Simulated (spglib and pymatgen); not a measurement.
Space group C2/c (No. 15); a = 6.6990 Å, b = 10.3620 Å, c = 11.8166 Å, α = γ = 90.00°, β = 96.50°

```
atom  site  symmetry       x       y       z
----  ----  --------  ------  ------  ------
Os      4e         2  0.0000  0.4306  0.2500
C       8f         1  0.0927  0.3016  0.1520
C       8f         1  0.2330  0.0645  0.6575
Cl      8f         1  0.3716  0.1015  0.3661
O       8f         1  0.0754  0.0649  0.6080
O       8f         1  0.1438  0.2221  0.0933
```

Task: List all atoms of the conventional cell.

Result: 44 atoms, in fractional coordinates:

```csv
atom,x,y,z
Os,0.0000,0.4306,0.2500
Os,0.0000,0.5694,0.7500
Os,0.5000,0.0694,0.7500
Os,0.5000,0.9306,0.2500
C,0.0927,0.3016,0.1520
C,0.0927,0.6984,0.6520
C,0.4073,0.1984,0.8480
C,0.4073,0.8016,0.3480
C,0.5927,0.1984,0.6520
C,0.5927,0.8016,0.1520
C,0.9073,0.3016,0.3480
C,0.9073,0.6984,0.8480
C,0.2330,0.0645,0.6575
C,0.2330,0.9355,0.1575
C,0.2670,0.4355,0.3425
C,0.2670,0.5645,0.8425
C,0.7330,0.4355,0.1575
C,0.7330,0.5645,0.6575
C,0.7670,0.0645,0.8425
C,0.7670,0.9355,0.3425
Cl,0.1284,0.3985,0.6339
Cl,0.1284,0.6015,0.1339
Cl,0.3716,0.1015,0.3661
Cl,0.3716,0.8985,0.8661
Cl,0.6284,0.1015,0.1339
Cl,0.6284,0.8985,0.6339
Cl,0.8716,0.3985,0.8661
Cl,0.8716,0.6015,0.3661
O,0.0754,0.0649,0.6080
O,0.0754,0.9351,0.1080
O,0.4246,0.4351,0.3920
O,0.4246,0.5649,0.8920
O,0.5754,0.4351,0.1080
O,0.5754,0.5649,0.6080
O,0.9246,0.0649,0.8920
O,0.9246,0.9351,0.3920
O,0.1438,0.2221,0.0933
O,0.1438,0.7779,0.5933
O,0.3562,0.2779,0.9067
O,0.3562,0.7221,0.4067
O,0.6438,0.2779,0.5933
O,0.6438,0.7221,0.0933
O,0.8562,0.2221,0.4067
O,0.8562,0.7779,0.9067
```

Coordinates from mp-638236 of the Materials Project (computed, not measured). Worked out with spglib and pymatgen to 0.01 Å.
